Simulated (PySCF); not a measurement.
Gas-phase reaction: 2 NH3 + 4 N = 3 N2H2

Energies from PySCF, thermal terms from the rigid-rotor harmonic-oscillator model, ideal gas at 1 bar. The comparison is the NASA 1993 polynomial table, which mixes measured and estimated data. † marks an energy on the PBE0/def2-TZVP geometry and frequencies; other levels use their own. CCSD(T) freezes the core. Open shells (unrestricted): N (multiplicity 4); the rest are closed-shell singlets. CCSD(T) isn't extrapolated to the basis-set limit. The table's entry may be an old estimate for N2H2 (not checked at source).

PBE0/def2-TZVP gives ΔH°(298 K) = -1217.7 kJ.

Question: What does CCSD(T)/def2-TZVPP† give, and where does the table lie?

Answer: CCSD(T)/def2-TZVPP†: -1096.2 kJ. Table: -1163.2 kJ.
